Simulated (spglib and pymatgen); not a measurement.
```
Mg2Cu3Si
1.0
    4.97176     0.00000     0.00000
   -2.48588     4.30567     0.00000
    0.00000     0.00000     7.80491
Mg Si Cu
4 2 6
Direct
  0.33333   0.66667   0.06134
  0.66667   0.33333   0.93866
  0.66667   0.33333   0.56134
  0.33333   0.66667   0.43866
  0.00000   0.00000   0.00000
  0.00000   0.00000   0.50000
  0.16855   0.33710   0.75000
  0.83145   0.66290   0.25000
  0.83145   0.16855   0.25000
  0.16855   0.83145   0.75000
  0.66290   0.83145   0.75000
  0.33710   0.16855   0.25000
```

Q: Compute the reciprocal basis b1, b2, b3 (a_i·b_j = 2π δ_ij).

A: rows in 1/Å:
```
1.2638  0.7296  0.0000
0.0000  1.4593  0.0000
0.0000  0.0000  0.8050
```

Zone volume 1.485 Å⁻³.

Q: Reduce the Γ-centred 5×5×3 Monkhorst–Pack mesh by symmetry and time reversal: how many points are left?

A: 10 of 75.

The structure is the DFT-relaxed one (GGA, GGA+U or r2SCAN) of Materials Project entry mp-10746. Worked out with spglib and pymatgen to 0.01 Å.
